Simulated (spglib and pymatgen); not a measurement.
Film: Cs3VF6, Fm-3m (No. 225), a = b = c = 9.4631 Å, α = β = γ = 90.00°.

Substrate: SrTiO3, Pm-3m (No. 221), a = b = c = 3.9127 Å, α = β = γ = 90.00°; face (111).

Problem. Find a small coincidence cell for low-index faces of Cs3VF6 on SrTiO3 (111), and its misfit.

Solution. Several could match; the one computed here: lattice matching after Zur and McGill, cells up to 250 Å², about 3 % in length and 1 % in angle, strain as put on the film; geometry alone, chemistry at the interface ignored.

| film face | film meshes | substrate meshes | area (Å²) | side 1 (Å) | side 2 (Å) | angle (°) | strain 1 (%) | strain 2 (%) |
|---|---|---|---|---|---|---|---|---|
| (001) | 3 | 5 | 132.6 | 9.58 | 14.64 | 70.9 | +1.3 | -2.2 |
| (110) | none | – | – | – | – | – | – | – |
| (111) | none | – | – | – | – | – | – | – |
| (211) | none | – | – | – | – | – | – | – |

SrTiO3: The structure is the DFT-relaxed one (GGA, GGA+U or r2SCAN) of Materials Project entry mp-5229.

Structure: Materials Project mp-1206041, relaxed with DFT. (spglib and pymatgen; tolerance 0.01 Å.)
